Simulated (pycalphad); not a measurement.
**Phase fractions of Ce-58.3Al (at.%)**

Source of the numbers: pycalphad with the COST 507 light-alloy database (1999); pressure 1 atm. These are 1990s assessments: newer ones move some temperatures and phases. Phase fractions are per mole of atoms. Kinetics are ignored, which matters at the lower temperatures.

```tsv
T (°C)	LIQUID	AL2_CEND	AL_CEND
1452	1.000	-	-
1402	0.783	0.217	-
1352	0.604	0.396	-
1302	0.508	0.492	-
1252	0.447	0.553	-
1202	0.404	0.596	-
1152	0.372	0.628	-
1102	0.347	0.653	-
1052	0.327	0.673	-
1002	0.311	0.689	-
952	0.298	0.702	-
902	0.286	0.714	-
852	0.277	0.723	-
802	-	0.498	0.502
752	-	0.498	0.502
702	-	0.498	0.502
652	-	0.498	0.502
602	-	0.498	0.502
552	-	0.498	0.502
502	-	0.498	0.502
452	-	0.498	0.502
402	-	0.498	0.502
352	-	0.498	0.502
302	-	0.498	0.502
252	-	0.498	0.502
```

Database names, with the compositions (at.%) that they take in these runs: AL2_CEND: Al 67 Ce 33; AL_CEND: Ce 50 Al 50.
